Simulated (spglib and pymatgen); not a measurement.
**Ce3BeCrS7: one structure**

A powder of Ce$_{3}$BeCrS$_{7}$ is hexagonal.

Simulated powder pattern, Mo Kα, λ = 0.71073 Å (kinematic, ideal powder, no thermal factors, no anomalous dispersion; the 18 strongest lines at most, above 1 %, up to 2θ = 45°):

| 2θ (°) | I/Imax (%) |
|---|---|
| 8.44 | 70 |
| 10.78 | 57 |
| 11.78 | 100 |
| 12.55 | 75 |
| 13.99 | 23 |
| 14.37 | 26 |
| 15.87 | 64 |
| 16.24 | 39 |
| 16.45 | 23 |
| 16.93 | 50 |
| 17.13 | 38 |
| 18.52 | 79 |
| 18.84 | 66 |
| 21.82 | 24 |
| 21.91 | 30 |
| 22.18 | 27 |
| 22.94 | 42 |
| 27.27 | 27 |

Problem. Index the lines and give the lattice centring and cell parameters.

Solution. Centring P, a = 9.934 Å, b = 9.934 Å, c = 5.836 Å, α = 90.00°, β = 90.00°, γ = 120.00°. Lines: 8.44° (1 0 -1 1), 10.78° (1 1 -2 1), 11.78° (2 0 -2 1), 12.55° (2 1 -3 0)+(1 2 -3 0), 13.99° (0002), 14.37° (1 2 -3 1)+(2 1 -3 1), 15.87° (3 0 -3 1), 16.24° (1 1 -2 2), 16.45° (2 2 -4 0), 16.93° (2 0 -2 2), 17.13° (3 1 -4 0)+(1 3 -4 0), 18.52° (1 3 -4 1)+(3 1 -4 1), 18.84° (2 1 -3 2)+(1 2 -3 2), 21.82° (1 4 -5 0)+(4 1 -5 0), 21.91° (2 3 -5 1)+(3 2 -5 1), 22.18° (1 3 -4 2)+(3 1 -4 2), 22.94° (4 1 -5 1)+(1 4 -5 1), 27.27° (1 3 -4 3)+(3 1 -4 3). The structure behind the pattern has space group P6₃ (No. 173); the lines alone need not fix it.

The structure is the DFT-relaxed one (GGA, GGA+U or r2SCAN) of Materials Project entry mp-1192206. By spglib and pymatgen, symprec 0.01 Å.
